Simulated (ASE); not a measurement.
Li2O (antifluorite type), cell Li64O32, begun in the crystal structure [in the run: it stayed crystalline; mean temperature 292 K (target 300 K); density 1.90 g/cm³, volume +6 % from the start crystal's]. 

Sketch as numbers the mass-weighted velocity spectrum (vibrational or phonon density of states, unit area over THz) that the machine-learned potential CHGNet 0.3.0 (ASE) gives.


```
f (THz)  total     Li      O
-------  -----  -----  -----
0.4      0.000  0.000  0.000
1.3      0.000  0.000  0.000
2.3      0.001  0.001  0.000
3.3      0.007  0.005  0.002
4.2      0.042  0.028  0.015
5.2      0.053  0.043  0.009
6.1      0.068  0.047  0.021
7.1      0.054  0.022  0.032
8.1      0.044  0.015  0.029
9.0       0.14  0.058  0.080
10.0      0.14  0.092  0.051
11.0      0.14  0.099  0.040
11.9     0.042  0.030  0.011
12.9     0.059  0.054  0.005
13.9     0.086  0.075  0.011
14.8     0.053  0.045  0.008
15.8     0.040  0.032  0.007
16.8     0.031  0.027  0.005
17.7     0.018  0.013  0.005
18.7     0.006  0.005  0.001
19.6     0.004  0.003  0.001
20.6     0.002  0.002  0.001
21.6     0.002  0.001  0.000
22.5     0.001  0.001  0.000
23.5     0.001  0.001  0.000
```
Each row is the mean over a bin 1.0 THz wide; the run resolves 0.5 THz. So small a cell holds few wavevectors, so the spectrum is spikier than the bulk's.
